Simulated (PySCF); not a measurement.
Gas-phase reaction: C₂H₄ + H₂ → 2 CH₃

Energies from PySCF (xtb for GFN2), thermal terms from the rigid-rotor harmonic-oscillator model, ideal gas at 1 bar. The comparison is the NASA 1993 polynomial table, which mixes measured and estimated data. † marks an energy on the PBE0/def2-TZVP geometry and frequencies; other levels use their own. MP2 and CCSD(T) freeze the core. Open shells (unrestricted): CH₃ (multiplicity 2); the rest are closed-shell singlets. GFN2 has no spin-polarisation term. B3LYP is the form with VWN-RPA correlation. MP2 isn't extrapolated to the basis-set limit; its ΔH°(298 K) is 230.4 kJ in def2-SVP and 240.6 kJ in def2-TZVPP. CCSD(T) isn't extrapolated to the basis-set limit; its ΔH°(298 K) is 226.1 kJ in def2-SVP and 231.1 kJ in def2-TZVPP. The harmonic model lacks anharmonicity and excited electronic states, which grow with temperature; levels with a mode under 35 cm⁻¹ are left out.

```json
[
 {"level": "table", "ΔH°(298 K), kJ": "241.3", "minus table": "-", "ΔG°(2500 K), kJ": "154.7"},
 {"level": "B3LYP/def2-TZVP†", "ΔH°(298 K), kJ": "223.2", "minus table": "-18.1", "ΔG°(2500 K), kJ": "127.0"},
 {"level": "BLYP/def2-TZVP†", "ΔH°(298 K), kJ": "234.0", "minus table": "-7.3", "ΔG°(2500 K), kJ": "137.8"},
 {"level": "CCSD(T)/def2-SVP†", "ΔH°(298 K), kJ": "226.1", "minus table": "-15.2", "ΔG°(2500 K), kJ": "129.9"},
 {"level": "GFN2-xTB", "ΔH°(298 K), kJ": "338.2", "minus table": "96.9", "ΔG°(2500 K), kJ": "243.9"},
 {"level": "MP2/def2-TZVPP†", "ΔH°(298 K), kJ": "240.6", "minus table": "-0.7", "ΔG°(2500 K), kJ": "144.4"},
 {"level": "PBE/def2-TZVP†", "ΔH°(298 K), kJ": "234.3", "minus table": "-7.0", "ΔG°(2500 K), kJ": "138.1"},
 {"level": "PBE0/def2-QZVP†", "ΔH°(298 K), kJ": "213.1", "minus table": "-28.2", "ΔG°(2500 K), kJ": "116.9"},
 {"level": "PBE0/def2-SVP†", "ΔH°(298 K), kJ": "215.1", "minus table": "-26.2", "ΔG°(2500 K), kJ": "118.8"},
 {"level": "r2SCAN/def2-TZVP†", "ΔH°(298 K), kJ": "197.7", "minus table": "-43.6", "ΔG°(2500 K), kJ": "101.4"},
 {"level": "ωB97X-V/def2-TZVP†", "ΔH°(298 K), kJ": "232.7", "minus table": "-8.6", "ΔG°(2500 K), kJ": "136.5"}
]
```
